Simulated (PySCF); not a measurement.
Gas-phase reaction: 3 Ge2H6 + 3 C3H8 ⇌ 6 CH3GeH3 + C3H6 (cyclic)

Energies from PySCF, thermal terms from the rigid-rotor harmonic-oscillator model, ideal gas at 1 bar. † marks an energy on the PBE0/def2-TZVP geometry and frequencies; other levels use their own. MP2 and CCSD(T) freeze the core. 6-31G* has spherical d functions here. All species are closed-shell singlets. B3LYP is the form with VWN-RPA correlation. Ge: all electrons, no relativistic terms. MP2 isn't extrapolated to the basis-set limit; its ΔH°(298 K) is 160.1 kJ in def2-SVP and 115.7 kJ in def2-TZVPP. CCSD(T) isn't extrapolated to the basis-set limit; its ΔH°(298 K) is 177.6 kJ in def2-SVP and 130.1 kJ in def2-TZVPP. The harmonic model lacks anharmonicity and excited electronic states, which grow with temperature; levels with a mode under 35 cm⁻¹ are left out. Internal rotation in Ge2H6, C3H8, CH3GeH3 is treated as a harmonic vibration of one conformer, which makes the entropy rough.

```
level                ΔE electronic, kJ  ΔH°(298 K), kJ  ΔS°(298 K), J/K  ΔG°(600 K), kJ
-------------------  -----------------  --------------  ---------------  --------------
B3LYP/6-31G*                       220             194              148             105
B3LYP/def2-TZVP†                   169             144              148              55
CCSD(T)/def2-SVP†                  203             178              148              88
CCSD(T)/def2-TZVPP†                156             130              148              41
MP2/def2-SVP†                      186             160              148              71
MP2/def2-TZVPP†                    141             116              148              26
PBE/def2-SVP                       201             176              147              87
PBE0/def2-SVP†                     201             176              148              86
PBE0/def2-TZVP                     180             154              148              65
LDA/def2-TZVP†                     212             186              148              97
```
ΔH° is lowest at MP2/def2-TZVPP† and highest at B3LYP/6-31G*. No reference value is set beside these.
